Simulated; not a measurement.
```yaml
crystal:
  lattice:
    - [4.69713, 0.00000, 0.00000]
    - [-2.34856, 4.06783, 0.00000]
    - [0.00000, 0.00000, 7.71076]
  atoms:
    - { symbol: Hg, position: [0.66667, 0.33333, 0.99998] }
    - { symbol: Hg, position: [0.33333, 0.66667, 0.49998] }
    - { symbol: Te, position: [0.66667, 0.33333, 0.62522] }
    - { symbol: Te, position: [0.33333, 0.66667, 0.12522] }
```

**Question.** Compute the reciprocal basis b1, b2, b3 (a_i·b_j = 2π δ_ij).

**Answer.** rows in 1/Å:
```
1.3377  0.7723  0.0000
0.0000  1.5446  0.0000
0.0000  0.0000  0.8149
```

Zone volume 1.684 Å⁻³.

**Question.** How many irreducible k-points remain of a Γ-centred 12×12×6 mesh, with time reversal?

**Answer.** 76 of 864.

The structure was relaxed: PBE, not spin-polarised, no dispersion term. This is a model phase: the elements were set into a structure type, and it need not exist. By spglib and pymatgen, symprec 0.01 Å.
